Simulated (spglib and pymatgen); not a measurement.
Simulated powder pattern, Co Kα, λ = 1.79026 Å (kinematic, ideal powder, no thermal factors, no anomalous dispersion; the 14 strongest lines at most, above 1 %, up to 2θ = 90°):

```json
[
 {"2θ (°)": "18.36", "I/Imax (%)": "35"},
 {"2θ (°)": "20.01", "I/Imax (%)": "25"},
 {"2θ (°)": "20.57", "I/Imax (%)": "32"},
 {"2θ (°)": "20.79", "I/Imax (%)": "26"},
 {"2θ (°)": "21.33", "I/Imax (%)": "100"},
 {"2θ (°)": "32.76", "I/Imax (%)": "39"},
 {"2θ (°)": "34.68", "I/Imax (%)": "40"},
 {"2θ (°)": "35.70", "I/Imax (%)": "56"},
 {"2θ (°)": "35.83", "I/Imax (%)": "19"},
 {"2θ (°)": "40.67", "I/Imax (%)": "13"},
 {"2θ (°)": "48.46", "I/Imax (%)": "21"},
 {"2θ (°)": "52.42", "I/Imax (%)": "15"},
 {"2θ (°)": "56.15", "I/Imax (%)": "13"},
 {"2θ (°)": "62.83", "I/Imax (%)": "13"}
]
```

### Question
To which candidate does the pattern belong?
A) RbGaH2, Pnma (No. 62), a = 7.4121 Å, b = 4.4840 Å, c = 9.4491 Å, α = β = γ = 90.00°
B) GaHCl2, C2/c (No. 15), a = 6.3512 Å, b = 12.0119 Å, c = 10.0317 Å, α = γ = 90.00°, β = 91.92°
C) CaHCl, P4/nmm, origin choice 1 (No. 129), a = b = 3.8167 Å, c = 6.9028 Å, α = β = γ = 90.00°
D) ErHCl, R-3m, hexagonal axes (No. 166), a = b = 3.6972 Å, c = 27.6614 Å, α = β = 90.00°, γ = 120.00°

### Answer
B, GaHCl2, C2/c (No. 15), a = 6.3512 Å, b = 12.0119 Å, c = 10.0317 Å, α = γ = 90.00°, β = 91.92°

Other candidates: ErHCl, DFT-relaxed, Materials Project mp-24051; CaHCl, DFT-relaxed, Materials Project mp-23859; RbGaH2, DFT-relaxed, Materials Project mp-974682.

Coordinates from mp-1190111 of the Materials Project (computed, not measured). Worked out with spglib and pymatgen to 0.01 Å.
